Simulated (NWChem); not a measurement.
C2H5ClSi2; SMILES C#C[SiH2][SiH2]Cl

```xyz
10

C      1.4880    -2.7572    -0.3420
C      0.4980    -2.1230    -0.0273
Si    -0.9692    -1.1194     0.4148
Si    -0.7270     1.0234    -0.5125
Cl     0.9595     1.9020     0.3248
H      2.3625    -3.3211    -0.6160
H     -2.2027    -1.7672    -0.1272
H     -1.0832    -1.0135     1.8993
H     -1.9083     1.8821    -0.2020
H     -0.5458     0.9600    -1.9916
```
Atoms are numbered in this order, from 1.

Program: NWChem. STO-3G and 3-21G are far too small for this property and stand as cheap habits. The geometry was optimised at PBE0/def2-SVP. GIAO values for the isolated, static molecule; σ is the absolute isotropic shielding, δ = σ(reference) − σ with the isolated reference molecule computed at the same levels (13C: tetramethylsilane, 1H: tetramethylsilane, 29Si: tetramethylsilane).

| level | δ C1 (ppm) | δ Si3 (ppm) | δ Si4 (ppm) | σ Cl5 (ppm) | δ H6 (ppm) | δ H7 (ppm) | δ H8 (ppm) |
|---|---|---|---|---|---|---|---|
| KT2/pcSseg-1 | ? | ? | ? | 1033.9 | ? | 4.36 | 4.47 |
| PBE/pcSseg-1 | 104.9 | -97.6 | -18.9 | 1026.8 | 2.35 | 4.33 | 4.43 |
| Hartree-Fock/STO-3G | 94.9 | -68.4 | -20.5 | 1245.6 | 2.97 | 1.84 | 2.00 |

**Question.** Fill in the missing entries.

**Answer.** 
- KT2/pcSseg-1, δ C1 (ppm): 98.7
- KT2/pcSseg-1, δ Si3 (ppm): -94.6
- KT2/pcSseg-1, δ Si4 (ppm): -19.4
- KT2/pcSseg-1, δ H6 (ppm): 2.65
